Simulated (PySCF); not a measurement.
CF₃I. Atoms are numbered in the order given.

```xyz
5

F      1.0728    -0.6194    -1.6433
C      0.0000     0.0000    -1.1914
F      0.0000     1.2387    -1.6433
F     -1.0728    -0.6194    -1.6433
I      0.0000     0.0000     0.9720
```
Charge 0, spin multiplicity 1.

Geometry optimised at PBE0-D3(BJ)/def2-SVP. The def2 effective core potentials stand for the cores of I; spin–orbit coupling is left out.

All values below come from ωB97X/def2-TZVP run with PySCF.

Gas-phase values at a fixed geometry.

**Question.** Estimate the frontier levels, gap, dipole moment and polarisability. (Estimate from the structure and the level; the computed values follow.)

**Answer.** 
```yaml
highest_occupied_level: -10.50 eV
lowest_empty_level: 0.32 eV
orbital_gap: 10.81 eV
dipole_moment: 0.73 D
quadrupole, principal values (traceless, Buckingham form, about the centre of nuclear charge): -1.51, -1.51, 3.02 D·Å
mean_static_polarisability: 43.7 bohr³ (6.48 Å³)
polarisability_principal_values: 37.0, 37.0, 57.2 bohr³
```
